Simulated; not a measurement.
## Short convergence ladders for Tc (P-3m1, 2 atoms in the cell)

```yaml
crystal:
  lattice:
    - [1.36315, -2.36104, 0.00000]
    - [1.36315, 2.36104, 0.00000]
    - [0.00000, 0.00000, 4.36805]
  atoms:
    - { symbol: Tc, position: [0.33333, 0.66667, 0.26145] }
    - { symbol: Tc, position: [0.66667, 0.33333, 0.75000] }
```

Base method: PBEsol, default PAW files made with PBE (plane waves).

Base settings: basis.ecutwfc = 500 eV; kpoints.mp_grid.grid = 14 14 8; hamiltonian.xc = pbesol; hamiltonian.pseudopotentials = {kind: paw} (the program's default PAW files); scf.occupations.method = gaussian; scf.occupations.width = 0.1 eV.

The count of work is k-points × plane waves × bands × iterations; it is no time. 

**The cutoff for other potential files**

Level: DFT, PBEsol, plane waves, harder PAW files (source: dft) made with PBE.

In this ladder: hamiltonian.pseudopotentials = {kind: paw, source: dft}.

The second cell is the first with its lattice scaled by 0.98.

The mesh stays at the base's, so the ladder's end is converged at best in this setting alone.

The first pressure column holds the program's estimate of the finite-basis (Pulay) stress, which hides part of the cutoff error; the other is without it.

| basis.ecutwfc | free energy less the last step's (meV/atom) | energy of the compressed cell less the first (meV/atom) | pressure (GPa) | pressure without the Pulay estimate (GPa) | largest difference of a force vector from the last step's (eV/Å) | count of work / last |
|---|---|---|---|---|---|---|
| 225 eV | 12289.47 | 407.53 | 60.26 | -538.24 | 0.560 | 0.12 |
| 275 eV | 2887.31 | 31.71 | -9.25 | -179.17 | 0.464 | 0.15 |
| 350 eV | 314.32 | 44.25 | -0.87 | -30.13 | 0.078 | 0.20 |
| 425 eV | 13.31 | 49.81 | -0.93 | -2.96 | 0.003 | 0.29 |
| 500 eV | 1.17 | 49.47 | -0.97 | -0.99 | 0.000 | 0.35 |
| 600 eV | 0.96 | 49.46 | -0.97 | -0.98 | 0.000 | 0.48 |
| 750 eV | 0.70 | 49.47 | -0.97 | -1.00 | 0.000 | 0.66 |
| 1000 eV | 0.00 | 49.47 | -0.97 | -0.99 | 0.000 | 1.0 |

Coarsest basis.ecutwfc that holds the pressure within 0.5 GPa of the last step, with all finer ones: 350 eV, at 0.20 of the last step's count of work; the step before is off by 8.3 GPa.

Coarsest basis.ecutwfc that holds the forces within 0.02 eV/Å of the last step, with all finer ones: 425 eV, at 0.29 of the last step's count of work; the step before is off by 0.078 eV/Å.

Coarsest basis.ecutwfc that holds the free energy within 5 meV/atom of the last step, with all finer ones: 500 eV, at 0.35 of the last step's count of work; the step before is off by 13 meV/atom.

The energy difference between the two cells stays within 1 meV/atom of the last step's from 425 eV on, the total only from 600 eV on: much of the error is common to both cells and cancels.

At the lowest cutoff the pressure without the Pulay estimate lies 537 GPa under the last step's, the usual sign of Pulay stress in an incomplete plane-wave basis.

**The relaxed cell against the cutoff**

On Tc (P6_3/mmc, 2 atoms in the cell): atoms on their sites.

In this ladder: relax = cell and atoms.

The mesh stays at the base's, so the ladder's end is converged at best in this setting alone.

```tsv
basis.ecutwfc	relaxed volume (Å³/atom)	relaxation steps
300 eV	13.560	21
350 eV	14.003	11
425 eV	14.001	6
500 eV	14.000	5
600 eV	14.000	5
750 eV	14.000	5
1000 eV	14.000	5
```

Coarsest basis.ecutwfc that holds the relaxed volume within 0.014 Å³/atom of the last step, with all finer ones: 350 eV; the step before is off by 0.44 Å³/atom.

At the lowest cutoff the cell relaxes to a volume 3.1 % smaller than at the highest. The program relaxes on a stress corrected for the finite basis.

On the base run: the starting cell has typed, rounded lattice constants, without a prior relaxation at this level. Its lattice was rescaled by up to half a per cent. One atom was moved a little off its site on purpose. Spin polarisation is off.

Keys are those of the program.
